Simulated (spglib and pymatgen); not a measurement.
A powder of Cs₂TlAsF₆ is cubic.

Simulated powder pattern, Cu Kα, λ = 1.54184 Å (kinematic, ideal powder, no thermal factors, no anomalous dispersion; the 18 strongest lines at most, above 1 %, up to 2θ = 90°):

```
2θ (°)  I/Imax (%)
------  ----------
16.02          7.2
18.52          1.8
26.31          100
30.96          8.9
37.55           32
41.06          6.4
46.43           42
49.43          2.7
54.15           21
56.85          2.4
61.18           21
63.69          1.3
67.76          6.6
70.15          1.4
74.05           23
76.35          2.7
80.14          3.1
86.12           12
```

Q: Assign Miller indices and find the cell.

A: With 1/d² = (h² + k² + l²)/a², the values of sin²θ stand in the ratios 3 : 4 : 8 : 11 : 16 : 19 : 24 : 27 : 32 : 35 : 40 : 43 : 48 : 51 : 56 : 59 : 64 : 72. Centring F, a = 9.5809 Å, b = 9.5809 Å, c = 9.5809 Å, α = 90.00°, β = 90.00°, γ = 90.00°. Lines: 16.02° (111), 18.52° (200), 26.31° (220), 30.96° (311), 37.55° (400), 41.06° (331), 46.43° (422), 49.43° (333)+(511), 54.15° (440), 56.85° (531), 61.18° (620), 63.69° (533), 67.76° (444), 70.15° (711)+(551), 74.05° (642), 76.35° (731)+(553), 80.14° (800), 86.12° (822)+(660). The structure behind the pattern has space group Fm-3m (No. 225); the lines alone need not fix it.

Structure: Materials Project mp-1112503, relaxed with DFT. Analysis: spglib and pymatgen, 0.01 Å.
